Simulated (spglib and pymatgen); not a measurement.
TiNb₃(PO₄)₆: a form to analyse

A powder of TiNb3(PO4)6 is trigonal.

Simulated powder pattern, Cu Kα, λ = 1.54184 Å (kinematic, ideal powder, no thermal factors, no anomalous dispersion; the 18 strongest lines at most, above 1 %, up to 2θ = 90°):

| 2θ (°) | I/Imax (%) |
|---|---|
| 14.09 | 53 |
| 19.78 | 100 |
| 20.19 | 62 |
| 23.52 | 91 |
| 28.41 | 66 |
| 31.32 | 14 |
| 31.58 | 44 |
| 35.10 | 26 |
| 35.35 | 25 |
| 45.36 | 19 |
| 45.95 | 17 |
| 48.12 | 15 |
| 51.97 | 20 |
| 54.57 | 11 |
| 55.08 | 15 |
| 55.25 | 21 |
| 60.45 | 13 |
| 70.94 | 11 |

Q: What lattice and cell parameters give these lines?

A: Centring R, a = b = 8.7969 Å, c = 22.2257 Å, α = β = 90.00°, γ = 120.00°. Lines: 14.09° (0 1 -1 2), 19.78° (1 0 -1 4), 20.19° (1 1 -2 0), 23.52° (1 1 -2 3)+(2 -1 -1 3), 28.41° (0 2 -2 4), 31.32° (2 1 -3 1)+(3 -1 -2 1), 31.58° (2 -1 -1 6)+(1 1 -2 6), 35.10° (3 -1 -2 4)+(2 1 -3 4), 35.35° (3 0 -3 0), 45.36° (1 2 -3 8)+(3 -2 -1 8), 45.95° (1 3 -4 4)+(4 -3 -1 4), 48.12° (2 2 -4 6)+(4 -2 -2 6), 51.97° (2 1 -3 10)+(3 -1 -2 10), 54.57° (3 1 -4 8)+(4 -1 -3 8), 55.08° (5 -2 -3 4)+(3 2 -5 4), 55.25° (4 1 -5 0)+(1 4 -5 0), 60.45° (4 -3 -1 10)+(1 3 -4 10), 70.94° (6 -1 -5 4)+(5 1 -6 4). The structure behind the pattern has space group R3, hexagonal axes (No. 146); the lines alone need not fix it.

Structure: Materials Project mp-774535, relaxed with DFT. (spglib and pymatgen; tolerance 0.01 Å.)
